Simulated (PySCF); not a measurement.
Gas-phase reaction: 2 Ag₃Cl₃ + 3 F₂ ⇌ 6 AgF + 3 Cl₂

Computed with PySCF and rigid-rotor harmonic-oscillator thermochemistry at 1 bar. † marks an energy on the PBE0/def2-TZVP geometry and frequencies. CCSD(T) freezes the core. All species are closed-shell singlets. B3LYP is the form with VWN-RPA correlation. Ag: scalar-relativistic def2 core potential, no spin-orbit coupling. CCSD(T) isn't extrapolated to the basis-set limit. The harmonic model lacks anharmonicity and excited electronic states, which grow with temperature; levels with a mode under 35 cm⁻¹ are left out. Soft modes under 120 cm⁻¹ make the harmonic entropy rough for Ag₃Cl₃. Warning, large T1 diagnostic: AgF (CCSD(T)/def2-SVP†).

ΔH° and ΔS° at 298 K: B3LYP/def2-TZVP† 338 kJ, 575 J/K; CCSD(T)/def2-SVP† 746 kJ, 575 J/K; M06-2X/def2-TZVP† 424 kJ, 575 J/K.

Q: With the heat capacities included, give log10 K (1 bar) at 500, 600, 1000, 1800, 2500 K from B3LYP/def2-TZVP†, CCSD(T)/def2-SVP†, M06-2X/def2-TZVP†.

A: 
```tsv
T (K)	B3LYP/def2-TZVP†	CCSD(T)/def2-SVP†	M06-2X/def2-TZVP†
500	-5.5	-48.1	-14.5
600	0.2	-35.3	-7.2
1000	11.4	-9.9	6.9
1800	18.3	6.5	15.8
2500	20.5	12.0	18.7
```
